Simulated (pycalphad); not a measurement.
An equivalent pycalphad script:

```python
from pycalphad import Database, equilibrium, calculate, variables as v
import numpy as np
db = Database('COST507.tdb')
comps = ['SN', 'ZN', 'VA']
phases = ['BCT_A5', 'HCP_ZN', 'LIQUID']
eq = equilibrium(db, comps, phases, {v.X('ZN'): 0.388, v.T: np.arange(900, 299, -25), v.P: 101325, v.N: 1}, output=['HM', 'SM'])
```

Computed with pycalphad from the COST 507 light-alloy database (1999), at 1 atm. These are 1990s assessments: newer ones move some temperatures and phases. Amounts are mole fractions of atoms.

Results at three of the temperatures:

```
T = 700.00 K, P = 101325 Pa, N = 1 mol of atoms
G = -42865 J/mol, H = 21360 J/mol, S = 91.75 J/(mol K)  (SER reference)
chemical potentials (J/mol): Sn -46480, Zn -37162
phase             fraction      x(Sn)      x(Zn)
LIQUID              1.0000     0.6120     0.3880
```

```
T = 375.00 K, P = 101325 Pa, N = 1 mol of atoms
G = -18053 J/mol, H = 2085 J/mol, S = 53.70 J/(mol K)  (SER reference)
chemical potentials (J/mol): Sn -19453, Zn -15846
phase             fraction      x(Sn)      x(Zn)
BCT_A5              0.6139     0.9969     0.0031
HCP_ZN              0.3861   4.07e-05     1.0000
```

```
T = 325.00 K, P = 101325 Pa, N = 1 mol of atoms
G = -15463 J/mol, H = 724 J/mol, S = 49.81 J/(mol K)  (SER reference)
chemical potentials (J/mol): Sn -16670, Zn -13560
phase             fraction      x(Sn)      x(Zn)
BCT_A5              0.6132     0.9981     0.0019
HCP_ZN              0.3868   6.46e-06     1.0000
```

Changes of the phase set, refined by bisection:

```json
[
 {"T (K)": "578.3", "phases above": "liquid", "phases below": "hcp (Zn) + liquid"},
 {"T (K)": "471.7", "phases above": "hcp (Zn) + liquid", "phases below": "bct (Sn) + hcp (Zn)"}
]
```

HCP_ZN is hcp (Zn); BCT_A5 is bct (Sn).
